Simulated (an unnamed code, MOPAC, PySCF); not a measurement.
Isomers of C5H12: 1 is CC(C)(C)C, 2 is CCCCC; one conformer of each (the lowest of an xTB search), B3LYP-D3(BJ)/def2-TZVP minima.
Isomer 1 (charge 0, multiplicity 1):
```xyz
17

C      1.3098    -0.0356    -0.7964
C      0.0000     0.0000     0.0000
C      0.1059    -0.9479     1.2006
C     -1.1583    -0.4441    -0.9012
C     -0.2574     1.4275     0.4970
H      2.1539     0.2754    -0.1765
H      1.2624     0.6336    -1.6587
H      1.5173    -1.0430    -1.1646
H      0.9246    -0.6534     1.8613
H     -0.8163    -0.9428     1.7863
H      0.2906    -1.9741     0.8745
H     -1.0014    -1.4609    -1.2686
H     -1.2554     0.2144    -1.7675
H     -2.1062    -0.4261    -0.3583
H      0.5554     1.7706     1.1414
H     -0.3392     2.1250    -0.3399
H     -1.1857     1.4814     1.0705
```
Isomer 2 (charge 0, multiplicity 1):
```tsv
atom	x (Å)	y (Å)	z (Å)
C	-2.5454	-0.3102	-0.0164
C	-1.1253	-0.6364	-0.4701
C	-0.0626	0.1985	0.2396
C	1.3629	-0.1187	-0.2050
C	2.4153	0.7241	0.5099
H	-2.6657	-0.4884	1.0551
H	-2.7863	0.7389	-0.2045
H	-3.2839	-0.9202	-0.5401
H	-1.0413	-0.4813	-1.5509
H	-0.9209	-1.6986	-0.2994
H	-0.2657	1.2622	0.0692
H	-0.1459	0.0451	1.3218
H	1.4442	0.0337	-1.2864
H	1.5650	-1.1810	-0.0325
H	2.3765	0.5665	1.5906
H	2.2554	1.7895	0.3269
H	3.4238	0.4764	0.1736
```

No zero-point or thermal terms.

Rows in 6-31G* carry no dispersion term and start afresh at each structure (6-31G* with six Cartesian d functions). The state that PM6 reach isn't checked.

The values were computed with the unnamed code; MOPAC for PM6 (differences of heats of formation); PySCF for 6-31G* rows, the dispersion terms. Values without a source in brackets are computed.

Problem. One of these levels gives 6.1 kJ/mol for the electronic energy of isomer 2 less that of isomer 1. Which?
A. PBE/def2-TZVPP
B. B3LYP-D3(BJ)/def2-TZVPP
C. PM6
D. B3LYP/6-31G*

Solution. A, PBE/def2-TZVPP. The others give 18.5 (PM6), 3.1 (B3LYP/6-31G*), 10.8 (B3LYP-D3(BJ)/def2-TZVPP)
